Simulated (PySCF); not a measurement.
Gas-phase reaction: 2 SiCl2 + Cl2 + F2 → 2 SiCl3F

Method: PySCF energies (xtb for GFN2) plus ideal-gas RRHO corrections (1 bar). † marks an energy on the PBE0/def2-TZVP geometry and frequencies; other levels use their own. CCSD(T) freezes the core. 6-31G* has spherical d functions here. All species are closed-shell singlets. B3LYP is the form with VWN-RPA correlation. CCSD(T) isn't extrapolated to the basis-set limit; its ΔH°(298 K) is -1391.7 kJ in def2-SVP and -1446.5 kJ in def2-TZVPP. The harmonic model lacks anharmonicity and excited electronic states, which grow with temperature; levels with a mode under 35 cm⁻¹ are left out.

ΔH° and ΔS° at 298 K: B3LYP/6-31G* -1347 kJ, -328 J/K; CCSD(T)/def2-SVP† -1392 kJ, -325 J/K; GFN2-xTB -1106 kJ, -308 J/K; HF/6-31G* -1479 kJ, -331 J/K.

Question: With the heat capacities included, give log10 K (1 bar) at 1000, 1200, 1400, 1800, 2500 K from B3LYP/6-31G*, CCSD(T)/def2-SVP†, GFN2-xTB, HF/6-31G*.

Answer: 
| T (K) | B3LYP/6-31G* | CCSD(T)/def2-SVP† | GFN2-xTB | HF/6-31G* |
|---|---|---|---|---|
| 1000 | 53.6 | 56.1 | 42.1 | 60.3 |
| 1200 | 42.0 | 44.1 | 32.6 | 47.6 |
| 1400 | 33.7 | 35.6 | 25.8 | 38.5 |
| 1800 | 22.8 | 24.2 | 16.9 | 26.5 |
| 2500 | 12.2 | 13.3 | 8.2 | 14.8 |
